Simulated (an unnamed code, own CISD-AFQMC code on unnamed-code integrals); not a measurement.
AlCl2, SMILES `[Cl][Al-][Cl]` (excited triplet) (charge -1, multiplicity 3). This triplet is an excited state, 1.88 eV above the relaxed singlet at the level composite: frozen-core CCSD(T) with HF/aug-cc-pVQZ and the correlation energy extrapolated as X^-3 from aug-cc-pVTZ and aug-cc-pVQZ, plus CCSDT(Q) minus CCSD(T) in aug-cc-pVDZ // PBE0-D3(BJ)/def2-TZVPD (unnamed code).

Z-matrix (Å, degrees):
```
Al
Cl 1 2.2064
Cl 1 2.2064 2 112.71
```
Charge -1, spin multiplicity 3.

Frozen-core energies in aug-cc-pVDZ from the unnamed code at a geometry from PBE0-D3(BJ)/def2-TZVPD; the HF reference has <S^2> = 2.00 and the T1 diagnostic is 0.014.

```tsv
level	energy (Ha)
HF	-1161.06256
MP2	-1161.39953
CCSD	-1161.42681
CCSD(T)	-1161.43717
```

Q: Estimate the energies of CCSDT, phaseless AFQMC, CISD trial (own CISD-AFQMC code on the unnamed code integrals; ±0.26 mHa) and CCSDT(Q), and give each level's difference from CCSDT(Q).

A: 
| level | energy (Ha) | difference from CCSDT(Q) (mHa) |
|---|---|---|
| MP2 | -1161.39953 | 39.44 |
| CCSD | -1161.42681 | 12.15 |
| CCSD(T) | -1161.43717 | 1.79 |
| CCSDT | -1161.43811 | 0.86 |
| phaseless AFQMC, CISD trial (own CISD-AFQMC code on the unnamed code integrals; ±0.26 mHa) | -1161.43902 | -0.05 |
| CCSDT(Q) | -1161.43897 | 0.00 |
